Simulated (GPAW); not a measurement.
# Near-edge structure at the Se K edge of zinc-blende (ZnSe)₁₋ₓ(BeSe)ₓ at x = 0.5, part 2 of 3

Aim: the Se K edge in zinc-blende (ZnSe)₁₋ₓ(BeSe)ₓ at x = 0.5, one member of a composition series.

GPAW 26.7.0; X-ray absorption from dipole matrix elements to empty bands, plane-wave PAW LDA.

So far. Step 3 (Ground state of the crystal): The mesh shows a gap of 2.21 eV. The excited electron is kept all the same, so that all members of the series, with or without a gap, are treated alike.

## 5. Spectrum with XCH, Se atom 4

The holes are 7.6 Å apart. In GPAW the data set carries the hole's charge, so charge=0 means a charged cell and charge=-1 a neutral one. The excited electron is kept in the cell, where it fills the lowest empty states and screens the hole. After the field has converged, empty bands are computed with the density fixed and the dipole matrix elements are summed.

The absorber has 2 Be at 2.27 Å and 2 Zn at 2.41 Å (distorted tetrahedral).

xas.py

```python
import numpy as np
from ase import Atoms
from ase.parallel import parprint, paropen
from gpaw import GPAW, PW, FermiDirac, Mixer, MixerDif, setup_paths
from gpaw.test import gen
setup_paths.insert(0, '.')
gen('Se', name='fch1s', xcname='LDA', corehole=(1, 0, 1), write_xml=True)
from gpaw.mpi import world
world.barrier()

atoms = Atoms('BeSeZnSeBeSeBeSeBeSeZnSeZnSeZnSe',
    cell=[[0, 5.4035, 5.4035],
     [5.4035, 0, 5.4035],
     [5.4035, 5.4035, 0]],
    scaled_positions=[[0.998464, 0.9988834, 0.0008827],
     [0.1289004, 0.1296976, 0.1103284],
     [0.0017975, 0.0006798, 0.5003547],
     [0.114123, 0.1366685, 0.6380815],
     [0.9996163, 0.4996798, 0.0002753],
     [0.1097476, 0.6292261, 0.1308755],
     [0.0009166, 0.4995898, 0.501518],
     [0.1135691, 0.6135347, 0.6375674],
     [0.4993561, 0.0002257, 0.9982247],
     [0.6359726, 0.1126804, 0.1119694],
     [0.5001196, 0.9985494, 0.4975181],
     [0.618228, 0.117456, 0.6436582],
     [0.4995475, 0.4995887, 0.0021313],
     [0.6368412, 0.6373059, 0.1133811],
     [0.4995688, 0.4998146, 0.4993447],
     [0.6463139, 0.6165309, 0.6184941]],
    pbc=True)
atoms.calc = calc = GPAW(legacy_gpaw=True, mode=PW(400, force_complex_dtype=True), xc='LDA', setups={3: 'fch1s'},
    kpts={'size': (3, 3, 3), 'gamma': True}, occupations=FermiDirac(0.04),
    charge=-1, mixer=Mixer(0.1, 5, 50), maxiter=150,
    convergence={'density': 0.0001, 'eigenstates': 1e-6}, txt='scf.txt')
energy = atoms.get_potential_energy() + calc.get_reference_energy()
ef = calc.get_fermi_level()
out = dict(energy=energy, fermi=ef, forces=atoms.get_forces().tolist())
parprint(f'all-electron energy {energy:.4f} eV, Fermi level {ef:.4f} eV')
ev = np.array([[calc.get_eigenvalues(k, s) for k in range(len(calc.get_ibz_k_points()))] for s in range(calc.get_number_of_spins())])
out['homo'], out['lumo'], out['counts'] = ev[ev < ef].max(), ev[ev > ef].min(), sorted(set((ev < ef).sum((0, 2)).tolist()))
out['filled'] = (ev[:, 0] < ef).sum(1).tolist()

from ase.units import Ha
from gpaw.xas import dipole_matrix_elements
nb = int(calc.get_number_of_electrons() / 2) + 162
top, nb = nb, nb + 8 + nb // 12
nscf = calc.fixed_density(kpts={'size': (4, 4, 4), 'gamma': True}, nbands=nb,
    convergence={'bands': top, 'eigenstates': 5e-3}, maxiter=60, txt='nscf.txt')
cell = atoms.cell.array
ops = [cell.T @ U.T @ np.linalg.inv(cell.T) for U in nscf.wfs.kd.symmetry.op_scc]
filled = [52]  # bands filled in the ground state, by spin
E = np.arange(-6, 30, 0.1)
fwhm = np.interp(E, [4, 25], [2.33, 3.5])
Y, X, zero, highest = 0, 0, 1e9, 1e9
for spin in range(nscf.get_number_of_spins()):
    wfs = nscf.wfs
    mine = wfs.bd.get_slice()  # this rank's bands
    A = dipole_matrix_elements(wfs.setups[3])
    eps = np.zeros((wfs.kd.nibzkpts, nb))
    d = np.zeros((3, A.shape[1], wfs.kd.nibzkpts, nb), complex)
    for kpt in wfs.kpt_u:
        if kpt.s == spin and 3 in kpt.P_ani:
            eps[kpt.k, mine] = kpt.eps_n * Ha
            d[:, :, kpt.k, mine] = (kpt.weight * wfs.nspins / 2) ** 0.5 * np.inner(A, kpt.P_ani[3])
    world.sum(eps)
    world.sum(d)
    T = np.einsum('amkn,bmkn->abkn', d, d.conj()).real
    T = sum(np.einsum('ai,ijkn,bj->abkn', R, T, R) for R in ops) / len(ops)
    empty = np.ones_like(eps, bool) & (np.arange(nb) >= filled[spin])
    zero, highest = min(zero, eps[empty].min()), min(highest, eps[:, top - 1].min())
    lines = [(eps, T, empty)] if spin == 0 else lines + [(eps, T, empty)]
for eps, T, empty in lines:
    f = np.einsum('aakn->akn', T).reshape(3, -1)
    x = eps.ravel() - zero
    w = np.interp(x, E, fwhm) / 2.35482
    g = np.exp(-0.5 * ((E[:, None] - x) / w) ** 2) / (w * (2 * np.pi) ** 0.5)
    Y = Y + (f * empty.ravel()) @ g.T
    X = X + (f * ~empty.ravel()) @ g.T
out.update(E=E.round(2).tolist(), xas=Y.tolist(), xes=X.tolist(), zero=zero, valid=highest - zero, nk=len(eps), nb=nb)
for i in range(0, len(E), 10):
    parprint(f'{E[i]:7.2f}', *(f'{v:10.3e}' for v in Y[:, i]))
import json
with paropen('out.json', 'w') as f:
    json.dump(out, f)
```

Run with:

```sh
$ OMP_NUM_THREADS=1 mpirun -n 4 gpaw python xas.py
```

Numbers of over 12 decimals in the logs are rounded to 6 here.

The log of the run:

```text
Input parameters:
  charge: -1
  convergence: {density: 0.0001,
                eigenstates: 1e-06}
  kpts: {gamma: True,
         size: (3, 3, 3)}
  maxiter: 150
  mixer: {backend: pulay,
          beta: 0.1,
          method: separate,
          nmaxold: 5,
          weight: 50}
  mode: {ecut: 400.0,
         force_complex_dtype: True,
         name: pw}
  occupations: {fixmagmom: False,
                name: fermi-dirac,
                width: 0.04}
  setups: {3: fch1s}

Initialize ...

[... PAW data sets ...]

Reference energy: -712180.567172  # eV

Spin-paired calculation

[... convergence settings ...]
Symmetries present (total): 1
  [... symmetry matrices ...]

27 k-points: 3 x 3 x 3 Monkhorst-Pack grid
14 k-points in the irreducible part of the Brillouin zone
       k-points in crystal coordinates                weights
   0:     0.00000000    0.00000000    0.00000000          1/27
   1:     0.00000000    0.00000000    0.33333333          2/27
   2:     0.00000000    0.33333333   -0.33333333          2/27
   3:     0.00000000    0.33333333    0.00000000          2/27
   4:     0.00000000    0.33333333    0.33333333          2/27
   5:     0.33333333   -0.33333333   -0.33333333          2/27
   6:     0.33333333   -0.33333333    0.00000000          2/27
   7:     0.33333333   -0.33333333    0.33333333          2/27
   8:     0.33333333    0.00000000   -0.33333333          2/27
   9:     0.33333333    0.00000000    0.00000000          2/27
          ...
  13:     0.33333333    0.33333333    0.33333333          2/27

Wave functions: Plane wave expansion
  Cutoff energy: 400.000 eV
  Number of coefficients (min, max): 5714, 5769
  Pulay-stress correction: 0.000000 eV/Ang^3 (de/decut=0.000000)
  Using FFTW library
  Wavefunction extrapolation:
    Improved wavefunction reuse through dual PAW basis

Occupation numbers: Fermi-Dirac:
  width: 0.0400  # eV

Eigensolver
   Davidson(niter=2)

Densities:
  Coarse grid: 36*36*36 grid
  Fine grid: 72*72*72 grid
  Total Charge: 0.000000

Density mixing:
  Method: separate
  Backend: pulay
  Linear mixing parameter: 0.1
  old densities: 5
  Width of damping distribution: 1.1
  Damping of long wavelength oscillations: 50

[... Hamiltonian set-up ...]
Number of atoms: 16
Number of atomic orbitals: 84
Number of bands in calculation: 67
Number of valence electrons: 105
Bands to converge: occupied

... initialized

Initializing position-dependent things.

Density initialized from atomic densities
Creating initial wave functions:
  67 bands from LCAO basis set

                    Be

              Be        Se Zn

                Se
                    Zn
                  Se
            Zn        Be
         Se            Se
              Se
                   Be
                Se

       Se   Zn

Atomic positions and initial magnetic moments

Positions:
   0 Be     5.402236    5.399970   10.792667    ( 0.0000,  0.0000,  0.0000)
   1 Se     1.296980    1.292673    1.397334    ( 0.0000,  0.0000,  0.0000)
   2 Zn     2.707340    2.713379    0.013386    ( 0.0000,  0.0000,  0.0000)
   3 Se     4.186362    4.064537    1.355152    ( 0.0000,  0.0000,  0.0000)
   4 Be     2.701507    5.402914    8.101446    ( 0.0000,  0.0000,  0.0000)
   5 Se     4.107209    1.300207    3.993044    ( 0.0000,  0.0000,  0.0000)
   6 Be     5.409486    2.714905    2.704486    ( 0.0000,  0.0000,  0.0000)
[...]
13 Se     4.056337    4.053826    6.884854    ( 0.0000,  0.0000,  0.0000)
  14 Zn     5.398957    5.397629    5.400168    ( 0.0000,  0.0000,  0.0000)
  15 Se     6.673458    6.834390    6.823782    ( 0.0000,  0.0000,  0.0000)

Unit cell:
           periodic     x           y           z      points  spacing
  1. axis:    yes    0.000000    5.403500    5.403500    36     0.1733
  2. axis:    yes    5.403500    0.000000    5.403500    36     0.1733
  3. axis:    yes    5.403500    5.403500    0.000000    36     0.1733

  Lengths:   7.641703   7.641703   7.641703
  Angles:   60.000000  60.000000  60.000000

Effective grid spacing dv^(1/3) = 0.1891

iter:   1   -79.980902
iter:   2   -79.111755   -0.49  -1.17
iter:   3   -77.512678   -1.14  -1.23
iter:   4   -77.471208   -1.81  -1.44
iter:   5   -77.392850   -2.21  -1.53
iter:   6   -77.366809   -2.89  -2.06
iter:   7   -77.355141c  -3.20  -2.19
iter:   8   -77.353921c  -3.96  -2.61
iter:   9   -77.352432c  -3.85  -2.70
iter:  10   -77.352091c  -5.13  -3.27
iter:  11   -77.352032c  -4.73  -3.30
iter:  12   -77.351929c  -5.63  -3.44
iter:  13   -77.351933c  -6.50c -3.79
iter:  14   -77.351926c  -6.45c -3.87
iter:  15   -77.351923c  -6.30c -4.18c

Converged after 15 iterations.

Dipole moment: (-34.005042, -36.750916, -34.455569) |e|*Ang

Energy contributions relative to reference atoms: (reference = -712180.567172)

Kinetic:       +119.497998
Potential:     -108.290211
External:        +0.000000
XC:             -87.848836
Entropy (-ST):   -0.010055
Local:           -0.705847
SIC:             +0.000000
--------------------------
Free energy:    -77.356951
Extrapolated:   -77.351923

Showing only first 2 kpts
 Kpt  Band  Eigenvalues  Occupancy
  0    50      4.19308    2.00000
  0    51      4.22758    2.00000
  0    52      5.94706    2.00000
  0    53      6.59708    1.99987

  1    50      3.82373    2.00000
  1    51      3.91949    2.00000
  1    52      6.80896    1.97343
[...]
Fermi level: 6.98127

No gap
No difference between direct/indirect transitions

Forces in eV/Ang:
  0 Be    0.64111    0.59692   -0.59697
  1 Se   -0.13040   -0.16449    0.06071
  2 Zn   -0.70285   -0.59922   -0.58865
  3 Se    0.54670    0.01093   -0.01990
  4 Be    0.01551   -0.04373   -0.04331
  5 Se   -0.02230   -0.02832    0.00078
  6 Be    0.63286   -0.59398    0.60420
[...]
13 Se   -0.03179    0.00674    0.01145
 14 Zn   -0.01513   -0.04944    0.03395
 15 Se   -0.10756    0.15321   -0.04839
Scalar-relativistic atomic LDA calculation for Se (Selenium, Z=34)
Core hole in 1s state (1s occupation: 1.0)
600 radial gridpoints.
|------------------------------------------------|
|------------------------------------------------|
[... the atom generator's iteration count ...]

Energy contributions:
-------------------------
Kinetic:    +1992.176532
XC:           -74.936171
Potential:  -3877.301897
-------------------------
Total:      -1960.061536

state      eigenvalue         ekin         rmax
-----------------------------------------------
1s^1.0 :  -473.814066   594.491378        0.029
2s^2.0 :   -62.777713   119.273514        0.162
2p^6.0 :   -56.419235   117.661311        0.128
3s^2.0 :    -8.945456    28.579454        0.490
3p^6.0 :    -6.765340    26.386029        0.482
3d^10.0:    -2.900021    21.587394        0.429
4s^2.0 :    -1.105925     4.504829        1.414
4p^4.0 :    -0.649487     3.202895        1.619
-----------------------------------------------
(units: Bohr and Hartree)

Generating PAW setup
Kinetic energy of the core from tauc = 1992.701229521997
Cutoffs:
rc(s)=1.600
rc(p)=1.900
rc(d)=1.600
rc(vbar)=1.440
rc(comp)=1.600
rc(nct)=1.900

Kinetic energy of the core states: 1970.355293
Charge: 1.0
Core electrons: 27.0
Valence electrons: 6.0
Pseudo-core charge: 0.688517
Shape function alpha=3.906
Pseudo-electron charge 7.123653
state    eigenvalue         norm
--------------------------------
4s(2) :    -1.105925     1.147115
*s    :    -0.105925
4p(4) :    -0.649487     1.035227
*p    :     0.350513
*d    :     0.000000
--------------------------------

Diagonalizing with gridspacing h=0.050

state   all-electron     PAW
-------------------------------
4s:      -1.105925    -1.106630
4p:      -0.649487    -0.650084
*d:                   -0.134651
*f:                   -0.017877
-------------------------------
all-electron energy -712257.9191 eV, Fermi level 6.9813 eV
[...]
27.00  8.248e-08  7.927e-08  7.972e-08
  28.00  8.600e-08  8.365e-08  8.424e-08
  29.00  8.415e-08  8.473e-08  8.551e-08
```

It took 5.3 min on 4 MPI ranks of Arm Neoverse V1, shared host; peak memory 0.66 GiB.

The Se K spectrum, Se atom 4, excited-electron core hole (neutral cell) (energy from the bottom of the conduction band, which holds the excited electron; intensity scaled to a mean of 1 over the first 20 eV):

| E (eV) | isotropic | ε ∥ x | ε ∥ y |
| --- | --- | --- | --- |
| -2.0 | 0.00 | 0.00 | 0.00 |
| -1.4 | 0.01 | 0.01 | 0.01 |
| -0.8 | 0.04 | 0.05 | 0.04 |
| -0.2 | 0.14 | 0.16 | 0.13 |
| 0.4 | 0.33 | 0.37 | 0.31 |
| 1.0 | 0.61 | 0.68 | 0.58 |
| 1.6 | 0.91 | 0.99 | 0.87 |
| 2.2 | 1.14 | 1.21 | 1.11 |
| 2.8 | 1.32 | 1.35 | 1.29 |
| 3.4 | 1.47 | 1.46 | 1.47 |
| 4.0 | 1.57 | 1.53 | 1.59 |
| 4.6 | 1.57 | 1.52 | 1.59 |
| 5.2 | 1.50 | 1.44 | 1.52 |
| 5.8 | 1.45 | 1.40 | 1.47 |
| 6.4 | 1.45 | 1.40 | 1.46 |
| 7.0 | 1.43 | 1.39 | 1.44 |
| 7.6 | 1.35 | 1.32 | 1.37 |
| 8.2 | 1.25 | 1.22 | 1.26 |
| 8.8 | 1.13 | 1.11 | 1.15 |
| 9.4 | 1.01 | 0.99 | 1.02 |
| 10.0 | 0.88 | 0.87 | 0.89 |
| 10.6 | 0.78 | 0.78 | 0.78 |
| 11.2 | 0.74 | 0.74 | 0.73 |
| 11.8 | 0.75 | 0.76 | 0.73 |
| 12.4 | 0.77 | 0.79 | 0.76 |
| 13.0 | 0.80 | 0.82 | 0.78 |
| 13.6 | 0.80 | 0.83 | 0.79 |
| 14.2 | 0.80 | 0.83 | 0.79 |
| 14.8 | 0.80 | 0.82 | 0.79 |
| 15.4 | 0.80 | 0.81 | 0.79 |
| 16.0 | 0.80 | 0.80 | 0.80 |
| 16.6 | 0.80 | 0.80 | 0.80 |
| 17.2 | 0.80 | 0.80 | 0.80 |
| 17.8 | 0.81 | 0.81 | 0.80 |
| 18.4 | 0.81 | 0.81 | 0.80 |
| 19.0 | 0.80 | 0.80 | 0.80 |
| 19.6 | 0.78 | 0.79 | 0.78 |
| 20.2 | 0.76 | 0.76 | 0.77 |
| 20.8 | 0.75 | 0.75 | 0.76 |
| 21.4 | 0.75 | 0.74 | 0.76 |
| 22.0 | 0.76 | 0.76 | 0.77 |
| 22.6 | 0.78 | 0.78 | 0.79 |
| 23.2 | 0.80 | 0.80 | 0.80 |
| 23.8 | 0.81 | 0.81 | 0.81 |
| 24.4 | 0.81 | 0.81 | 0.80 |
| 25.0 | 0.80 | 0.80 | 0.79 |
| 25.6 | 0.79 | 0.80 | 0.79 |
| 26.2 | 0.80 | 0.82 | 0.79 |
| 26.8 | 0.82 | 0.84 | 0.81 |
| 27.4 | 0.85 | 0.87 | 0.84 |

Main maxima below 26 eV (height): 4.2 eV (1.59) and 18.2 eV (0.81). A K edge sees empty p states on the absorber.

The energy difference (zero at 12673 eV) isn't read as a photon energy: for so heavy an absorber the terms left out (the hole's spin, the functional's error) amount to tens of eV or more.

## 6. Reference energy of the cell

The absorbing element, whose data set is made anew, changes for the next run, so it gets a reference energy of its own.

scf.py

```python
import numpy as np
from ase import Atoms
from ase.parallel import parprint, paropen
from gpaw import GPAW, PW, FermiDirac, Mixer, MixerDif, setup_paths
from gpaw.test import gen
setup_paths.insert(0, '.')
gen('Zn', name='nch1s', xcname='LDA', corehole=(1, 0, 0), write_xml=True)
from gpaw.mpi import world
world.barrier()

atoms = Atoms('BeSeZnSeBeSeBeSeBeSeZnSeZnSeZnSe',
    cell=[[0, 5.4035, 5.4035],
     [5.4035, 0, 5.4035],
     [5.4035, 5.4035, 0]],
    scaled_positions=[[0.998464, 0.9988834, 0.0008827],
     [0.1289004, 0.1296976, 0.1103284],
     [0.0017975, 0.0006798, 0.5003547],
     [0.114123, 0.1366685, 0.6380815],
     [0.9996163, 0.4996798, 0.0002753],
     [0.1097476, 0.6292261, 0.1308755],
     [0.0009166, 0.4995898, 0.501518],
     [0.1135691, 0.6135347, 0.6375674],
     [0.4993561, 0.0002257, 0.9982247],
     [0.6359726, 0.1126804, 0.1119694],
     [0.5001196, 0.9985494, 0.4975181],
     [0.618228, 0.117456, 0.6436582],
     [0.4995475, 0.4995887, 0.0021313],
     [0.6368412, 0.6373059, 0.1133811],
     [0.4995688, 0.4998146, 0.4993447],
     [0.6463139, 0.6165309, 0.6184941]],
    pbc=True)
atoms.calc = calc = GPAW(legacy_gpaw=True, mode=PW(400, force_complex_dtype=True), xc='LDA', setups={2: 'nch1s'},
    kpts={'size': (3, 3, 3), 'gamma': True}, occupations=FermiDirac(0.02),
    charge=0, mixer=Mixer(0.1, 5, 50), maxiter=150,
    convergence={'density': 0.0001, 'eigenstates': 1e-6}, txt='scf.txt')
energy = atoms.get_potential_energy() + calc.get_reference_energy()
ef = calc.get_fermi_level()
out = dict(energy=energy, fermi=ef, forces=atoms.get_forces().tolist())
parprint(f'all-electron energy {energy:.4f} eV, Fermi level {ef:.4f} eV')
ev = np.array([[calc.get_eigenvalues(k, s) for k in range(len(calc.get_ibz_k_points()))] for s in range(calc.get_number_of_spins())])
out['homo'], out['lumo'], out['counts'] = ev[ev < ef].max(), ev[ev > ef].min(), sorted(set((ev < ef).sum((0, 2)).tolist()))
out['filled'] = (ev[:, 0] < ef).sum(1).tolist()
import json
with paropen('out.json', 'w') as f:
    json.dump(out, f)
```

Run with:

```sh
$ OMP_NUM_THREADS=1 mpirun -n 4 gpaw python scf.py
```

The log of the run:

```text
Input parameters:
  convergence: {density: 0.0001,
                eigenstates: 1e-06}
  kpts: {gamma: True,
         size: (3, 3, 3)}
  maxiter: 150
  mixer: {backend: pulay,
          beta: 0.1,
          method: separate,
          nmaxold: 5,
          weight: 50}
  mode: {ecut: 400.0,
         force_complex_dtype: True,
         name: pw}
  occupations: {fixmagmom: False,
                name: fermi-dirac,
[...]
*s    :     0.771506
4p(0) :    -0.045217     1.008310
*p    :     0.954783
3d(10):    -0.383140     0.154691
*d    :     0.616860
--------------------------------

Diagonalizing with gridspacing h=0.050

state   all-electron     PAW
-------------------------------
4s:      -0.228494    -0.228671
4p:      -0.045217    -0.045275
3d:      -0.383140    -0.383726
*f:                    0.072913
-------------------------------
all-electron energy -724930.7414 eV, Fermi level 5.1531 eV
[key lines of the parts left out:]
Converged after 15 iterations.
Dipole moment: (-33.690724, -36.299790, -33.583308) |e|*Ang
Free energy:    -68.991723
Fermi level: 5.15314
```

Wall time 53 s (4 MPI ranks); peak memory 0.32 GiB.

Reference energy: -724930.741 eV with the cores included.

(Continued in part 3 of 3.)

[Banner, clock and machine lines of the logs are left out without a mark of their own.]

[Logs are printed without paths, hosts, clocks, repeated set-up lines and the standing remarks that a program may print on its own settings, such as how far it seeks lower states.]

[Hosts, paths, dates, database ids (printed as entryN), source tags and the programs' standing remarks are cut or masked in the printed files.]

[Lists of maxima count a maximum above −3 eV only where it reaches 4 % of the highest in the window and stands out from its surroundings by 2 % of it (1.5 % where it reaches 55 %); shoulders and weaker maxima are passed over, and of the rest the first, up to two pre-edge ones and the few strongest are named.]
